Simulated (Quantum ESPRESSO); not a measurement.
# NbCo: energy over the lowest against total spin moment, fitted and tested on a withheld row

System: NbCo, 1 Nb and 1 Co in the cell, space group Pm-3m. Cell as run: a = 3.082, b = 3.082, c = 3.082 Å, angles 90.0, 90.0, 90.0°, 2 atoms. From the study “Fixed-spin-moment curve of NbCo”.

Method: PBE; plane waves with GBRV 1.5 PBE potentials (Quantum ESPRESSO 7.5). Settings shared by all rows: cutoff 544.23 eV, 10×10×10 k-mesh, fermi-dirac occupations, smearing width 0.05 eV. The cell holds one seeded atom, so opposed orders, which may lie lower, cannot form in it.

The table, with one value held back:

```
total spin moment (μB a cell)  energy over the lowest (meV a cell)
                            0                                106.2
                        0.235                                102.5
                        0.471                                 92.2
                        0.706                                 76.6
                        0.942                                 58.3
                        1.177                                 38.3
                        1.412                                 17.3
                        1.648                                  1.8
                       1.7437                                  0.0
                        1.883                                  5.0
                        2.119                                 54.3
                        2.354                                    ?
```

Q: Choose a law, fit it, and give the withheld energy over the lowest (total spin moment = 2.354 μB a cell).

**Law.** Time reversal makes the energy at fixed moment even in the moment, so it is expanded as a Landau series in M². In symbols, E = c0 + c2 M² + c4 M⁴ + c6 M⁶, with energy over the lowest in meV a cell.

**Fit.** Least squares on 11 rows gives c0 = 104.478, c2 = -50.824, c4 = -1.5801 and c6 = 2.309.

```
total spin moment (μB a cell)  computed     fit  computed − fit
                            0     106.2  104.48            1.72
                        0.235     102.5  101.67            0.83
                        0.471      92.2   93.15           -0.95
                        0.706      76.6   79.04           -2.44
                        0.942      58.3   59.75           -1.45
                        1.177      38.3   37.18            1.12
                        1.412      17.3   15.17            2.13
                        1.648       1.8    1.05            0.75
                       1.7437       0.0    0.24           -0.24
                        1.883       5.0    7.33           -2.33
                        2.119      54.3   53.44            0.86
```

The fit has a minimum at M = 1.72 μB a cell. 

**Prediction.** At total spin moment = 2.354 μB a cell the law predicts 167.21 meV a cell. The computed value is 149.6 meV a cell, 17.61 below the prediction (10.5 % of it). The row lies beyond the fitted rows, so this is an extrapolation. The miss is 12 times the rms residual of the fit, 1.51.

So the prediction fails: the law follows the fitted rows but not this one.

Wall times in the study that this comes from, which may hold more runs than are used here (Quantum ESPRESSO's pw.x, SCF, PBE, spin-polarised, NbCo, 2 atoms, k-mesh 10×10×10, cutoff 544.2 eV): 12 runs, 19 to 26 s each, on 2 MPI ranks of AMD EPYC 7R43 (Zen 3), shared host.

[Logs and program files are shortened in this print: banners, set-up blocks, solver, clock and traceback lines can be left out without a mark of their own.]

[Logs are printed without paths, hosts, clocks, repeated set-up lines and the standing remarks that a program may print on its own settings, such as how far it seeks lower states.]

[Hosts, paths, dates, database ids (printed as entryN), source tags and the programs' standing remarks are cut or masked in the printed files.]

[Where a cell is said to come from a database of computed structures, the database is the Materials Project.]
